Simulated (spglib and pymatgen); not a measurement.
Simulated powder pattern, Fe Kα, λ = 1.93735 Å (kinematic, ideal powder, no thermal factors, no anomalous dispersion; the 14 strongest lines at most, above 1 %, up to 2θ = 90°):

```
2θ (°)  I/Imax (%)
------  ----------
39.47           27
46.48           17
47.94           41
48.05           23
48.16           36
48.57           21
52.56           95
55.50           22
55.89           17
57.15           73
57.81          100
63.96           16
84.97           22
88.69           20
```

**Question.** Which structure gives this pattern?
A) Zn5(BRh2)4, Cmmm (No. 65), a = 8.5188 Å, b = 17.1574 Å, c = 2.8684 Å, α = β = γ = 90.00°
B) Zn(BH4)2, I4₁22 (No. 98), a = b = 6.9028 Å, c = 11.9723 Å, α = β = γ = 90.00°
C) Dy2(B2Rh3)3, P6/mmm (No. 191), a = b = 5.5650 Å, c = 8.5264 Å, α = β = 90.00°, γ = 120.00°
D) Tb2(B2Rh3)3, P6/mmm (No. 191), a = b = 5.5718 Å, c = 8.5262 Å, α = β = 90.00°, γ = 120.00°

**Answer.** A, Zn5(BRh2)4, Cmmm (No. 65), a = 8.5188 Å, b = 17.1574 Å, c = 2.8684 Å, α = β = γ = 90.00°

Other candidates: Dy2(B2Rh3)3, DFT-relaxed, Materials Project mp-1225361; Tb2(B2Rh3)3, DFT-relaxed, Materials Project mp-1217714; Zn(BH4)2, DFT-relaxed, Materials Project mp-1191586.

Coordinates from mp-569759 of the Materials Project (computed, not measured). By spglib and pymatgen, symprec 0.01 Å.
